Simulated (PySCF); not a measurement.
Gas-phase reaction: 6 Si2H5 ⇌ 4 c-Si3H6 + 3 H2

Computed with PySCF and rigid-rotor harmonic-oscillator thermochemistry at 1 bar. † marks an energy on the PBE0/def2-TZVP geometry and frequencies; other levels use their own. MP2 and CCSD(T) freeze the core. Open shells (unrestricted): Si2H5 (multiplicity 2); the rest are closed-shell singlets. Si2H5, c-Si3H6: computed as isolated molecules; such fragments, hydroxides, amides, oligomers or adducts are transient or little studied in the gas. MP2 isn't extrapolated to the basis-set limit. CCSD(T) isn't extrapolated to the basis-set limit.

```tsv
level	ΔH°(298 K), kJ
CCSD(T)/def2-TZVPP†	[?]
HF/def2-TZVP†	[?]
MP2/def2-SVP†	-243
MP2/def2-TZVPP†	-307
PBE/def2-SVP	[?]
PBE0/def2-SVP†	-285
```

**Question.** Complete the blanks.

**Answer.** 
- CCSD(T)/def2-TZVPP†, ΔH°(298 K), kJ: -288
- HF/def2-TZVP†, ΔH°(298 K), kJ: 71
- PBE/def2-SVP, ΔH°(298 K), kJ: -317
